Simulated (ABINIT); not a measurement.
ABINIT 10.0.3, DFT, PBE, plane waves, JTH v2.0 PBE PAW: BaTiO3, atoms displaced (from the phase in space group 99, mp-5986) (O3TiBa), 5 atoms. Basis and mesh were picked for this test and aren't claimed converged.

```json
{
  "cell": "3.99, 3.99, 4.10 Å; 90, 90, 90°",
  "distance_to_the_nearest_atom": "1.81 to 2.72 Å",
  "task": "scf",
  "ecut": "22 Ha",
  "pawecutdg": "44 Ha",
  "nband": "24",
  "k mesh (ngkpt)": "4×4×4",
  "shiftk": "0×0×0",
  "nstep": "100",
  "tolvrs": "1e-09",
  "occopt": "1",
  "prtwf": "0",
  "prtden": "0",
  "paral_kgb": "1",
  "ranks over k-points and spins (np_spkpt)": "2",
  "ranks over bands (npband)": "1",
  "ranks over FFT planes (npfft)": "1",
  "bands a rank in one block (bandpp)": "24",
  "wfoptalg": "114",
  "nline": "4 (default)",
  "kptopt": "1 (default)",
  "k-points after symmetry": "36",
  "bands": "24",
  "symmetry_operations": "1"
}
```

Settings of this run: diemac = 12, dielng = 1.07748, iscf = 12, iprcel = 0; 2 ranks.

| iteration | deltaE (Ha) | residm | nres2 |
|---|---|---|---|
| 1 | -1.336E+02 | 7.312E-04 | 1.184E+02 |
| 2 | -1.506E-02 | 8.609E-05 | 3.709E+02 |
| 3 | -1.283E+00 | 2.423E-03 | 4.761E+02 |
| 4 | 9.613E-01 | 1.266E-03 | 6.368E+02 |
| 5 | -1.775E+00 | 3.071E-03 | 7.018E+02 |
| 6 | 1.654E+00 | 2.040E-03 | 7.067E+02 |
| 7 | -1.685E+00 | 8.682E-04 | 7.172E+02 |
| 8 | 1.665E+00 | 1.966E-03 | 7.309E+02 |
| 9 | -1.752E+00 | 7.768E-04 | 7.359E+02 |
| 10 | 1.749E+00 | 1.951E-03 | 7.296E+02 |
| 11 | -1.717E+00 | 6.884E-04 | 7.286E+02 |
| 12 | 1.718E+00 | 1.935E-03 | 7.314E+02 |
| 13 | -1.734E+00 | 7.186E-04 | 7.320E+02 |
| 14 | 1.734E+00 | 1.949E-03 | 7.304E+02 |
| … | … | … | … |
| 51 | -1.728E+00 | 7.079E-04 | 7.306E+02 |
| 52 | 1.728E+00 | 1.944E-03 | 7.307E+02 |
| 53 | -1.728E+00 | 7.083E-04 | 7.307E+02 |
| 54 | 1.728E+00 | 1.944E-03 | 7.307E+02 |
| 55 | -1.728E+00 | 7.078E-04 | 7.307E+02 |
| 56 | 1.728E+00 | 1.944E-03 | 7.307E+02 |
| 57 | -1.728E+00 | 7.081E-04 | 7.307E+02 |
| 58 | 1.728E+00 | 1.943E-03 | 7.307E+02 |
| … | … | … | … |
| 93 | -1.728E+00 | 7.082E-04 | 7.307E+02 |
| 94 | 1.728E+00 | 1.944E-03 | 7.307E+02 |
| 95 | -1.728E+00 | 7.078E-04 | 7.307E+02 |
| 96 | 1.728E+00 | 1.944E-03 | 7.307E+02 |
| 97 | -1.728E+00 | 7.082E-04 | 7.307E+02 |
| 98 | 1.728E+00 | 1.943E-03 | 7.307E+02 |
| 99 | -1.728E+00 | 7.080E-04 | 7.307E+02 |
| 100 | 1.728E+00 | 1.944E-03 | 7.307E+02 |

It was not converged within nstep = 100 iterations.

### Question
What should be changed so that self-consistency is reached?

### Answer
This is not unique; one that fits is iscf = 13 (22 SCF iterations), all else kept. With more settings changed, the fewest of all runs of this system: diemac = 30, npulayit = 7 (default), diemix = 0.7 (default), iscf = 17 (default) (13). Counts are of single runs.
